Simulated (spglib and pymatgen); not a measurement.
**LiGdO2: a form to analyse**

LiGdO2: orthorhombic, a = 11.3534 Å, b = 3.4262 Å, c = 5.3024 Å, α = 90.00°, β = 90.00°, γ = 90.00°.

Q: Compute d for (-1 1 0) and (3 -2 3) and their interplanar angle.

A: d(-1 1 0) = 3.280 Å, d(3 -2 3) = 1.170 Å, angle between normals 138.0°; both lie in the zone [3 3 -1].

Q: Compute d for (-1 -1 3) and (0 -1 3) and their interplanar angle.

A: d(-1 -1 3) = 1.556 Å, d(0 -1 3) = 1.571 Å, angle between normals 7.9°; both lie in the zone [031].

Q: Compute d for (031) and (1 3 -2) and their interplanar angle.

A: d(031) = 1.116 Å, d(1 3 -2) = 1.044 Å, angle between normals 35.8°; both lie in the zone [-9 1 -3].

Structure: Materials Project mp-21332, relaxed with DFT. (spglib and pymatgen; tolerance 0.01 Å.)
